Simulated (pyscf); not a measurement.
# Four-centre exchange: H₂B–NH–GeH₃ + ammonia (NH₃) → H₂N–GeH₃ + H₂B–NH₂

Gas phase, singlet surface, charge 0. Bonds broken: N2–B3, N10–H11. Bonds formed: N2–H11, B3–N10. Single points on ωB97X-D3(BJ)/def2-SVP structures (PySCF, gas phase).

Transition state (Å):

```xyz
13

Ge    -2.3385     0.4053    -0.3827
N     -0.8483    -0.2590     0.5069
B      0.5938     0.1899    -0.0781
H     -2.3522    -0.0706    -1.8425
H     -3.6076    -0.0835     0.3397
H     -2.2391     1.9338    -0.3117
H     -0.9152    -1.2488     0.7398
H      1.3327    -0.7658    -0.2558
H      0.4672     0.9391    -1.0387
N      0.9465     1.0006     1.2605
H     -0.2418     0.4640     1.3962
H      1.7203     0.6448     1.8177
H      1.0354     2.0109     1.1731
```

One imaginary mode, 1484i cm⁻¹; descent along it reached the two sides named, in the forms told below.

```json
[
 {"bond": "N2–B3", "change": "breaks", "reactant side (Å)": "1.499", "saddle": "1.620", "product side": "1.707"},
 {"bond": "N10–H11", "change": "breaks", "reactant side (Å)": "1.022", "saddle": "1.311", "product side": "2.518"},
 {"bond": "N2–H11", "change": "forms", "reactant side (Å)": "2.7", "saddle": "1.297", "product side": "1.023"},
 {"bond": "B3–N10", "change": "forms", "reactant side (Å)": "1.701", "saddle": "1.604", "product side": "1.497"}
]
```

Electronic energies relative to the separated reactants (kcal/mol):

```
level                   barrier  reaction energy  reverse barrier
----------------------  -------  ---------------  ---------------
ωB97X-D3(BJ)/def2-TZVP     12.5             +0.8             11.7
PBE/def2-TZVP               8.2             -0.4              8.6
r²SCAN/def2-TZVP            9.7             -0.1              9.8
B3LYP-D3(BJ)/def2-TZVP     13.7             +0.1             13.6
PBE0-D3(BJ)/def2-TZVP       8.2              0.0              8.2
M06-2X/def2-TZVP           11.3             +0.3             11.0
ωB97M-D3(BJ)/def2-TZVP     12.7             +0.1             12.6
HF/def2-TZVP               31.9             -0.4             32.3
```

With ωB97M-D3(BJ)/def2-TZVP energies and thermal terms (ideal gas, 1 atm, RRHO with modes under 100 cm⁻¹ raised to 100, one conformer, R ln 2 for chiral ones without a mode under 150 cm⁻¹), in kcal/mol:

```json
[
 {"T (K)": "298", "ΔH‡": "11.7", "ΔG‡": "23.3", "ΔH": "0.0", "ΔG": "-0.5"},
 {"T (K)": "600", "ΔH‡": "11.7", "ΔG‡": "35.0", "ΔH": "0.0", "ΔG": "-1.0"},
 {"T (K)": "900", "ΔH‡": "12.3", "ΔG‡": "46.6", "ΔH": "0.0", "ΔG": "-1.5"},
 {"T (K)": "1200", "ΔH‡": "13.1", "ΔG‡": "57.9", "ΔH": "+0.1", "ΔG": "-2.0"}
]
```

On the reactant side the descent ends in an adduct with a B–N contact, 7.7 kcal/mol under the separated species and 20.1 kcal/mol under the saddle at ωB97X-D3(BJ)/def2-TZVP. On the product side the descent ends in an adduct with a B–N contact, 6.1 kcal/mol under the separated species and 17.8 kcal/mol under the saddle at ωB97X-D3(BJ)/def2-TZVP. What is counted as formed (B–N) is already present as a longer contact in the reactant adduct; forming that adduct is a step of its own. What is counted as broken (B–N) persists as a longer contact in the product adduct; parting that adduct is a step of its own. One saddle was located; it need not be the lowest between these sides. Elements up to Kr have no core potential and no relativistic terms here.
